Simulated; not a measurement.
Job for the program: U-PBE/def2-TZVPP on CoH, 2S+1 = 5, a spin state set in the input, which need not be the lowest, a point of a bond scan (R = 1.635 Å).

Input for the program:
```yaml
crystal:
  periodic: [false, false, false]
  atoms:
    - {symbol: Co, position_ang: [0.00000000, 0.00000000, 0.00000000]}
    - {symbol: H, position_ang: [0.00000000, 0.00000000, 1.63491500]}
basis:
  gaussian:
    orbitals: def2-TZVPP
    pivot_positions_ang: [[0.00000000, 0.00000000, 0.00000000], [0.00000000, 0.00000000, 1.63491500]]
hamiltonian:
  xc: {name: PBE}
magnetization: {spin_polarized: true, initial_magnetization: 4}
output: {forces: true, orbitals: {seedname: ./end}}
```

The log:

```
WARN dft: RAYON_NUM_THREADS=1 ignored (pool sized by the plan → 1); use --threads N
Functional definition: PBE
integrals: 0.01 GiB planned
545 factors; their error is unknown
mean field: 0.19 GiB planned
mean field evaluation 1: about -37631.8280 eV, gradient 2.9e1 eV
mean field evaluation 2: about -37602.0638 eV, gradient 1.2e2 eV
mean field evaluation 4: about -37633.5770 eV, gradient 1.0e1 eV
mean field evaluation 8: about -37633.9618 eV, gradient 3.8e0 eV
mean field evaluation 16: about -37634.2821 eV, gradient 1.0e-1 eV
mean field evaluation 32: about -37633.6854 eV, gradient 1.4e0 eV
mean field evaluation 64: about -37633.5223 eV, gradient 8.6e-1 eV
mean field evaluation 96: about -37634.0377 eV, gradient 1.9e0 eV
mean field evaluation 128: about -37634.1595 eV, gradient 1.8e0 eV
mean field -37634.28329733 eV, -1383.0344017434 hartree, gradient 1.6e-6 eV, S^2 6.001914; 11 other end points of the search recorded, 0 dependent functions left out
the calculation of the forces begins
reference -37634.28333632 eV, -1383.0344031763 hartree; 16, 12 occupied and 62, 66 virtual orbitals, 545 factors
Total energy: -37634.28333632 eV, -1383.0344031763 hartree
Atom 0 at     0.000000     0.000000     0.000000 Å, force     0.000000    -0.000000     0.030686 eV/Å
Atom 1 at     0.000000     0.000000     1.634915 Å, force    -0.000000     0.000000    -0.030686 eV/Å
Dipole moment:     0.000000     0.000000    -0.060010 e Å
```

Self-consistency was reached.

Cost: roughly 15 core-seconds.
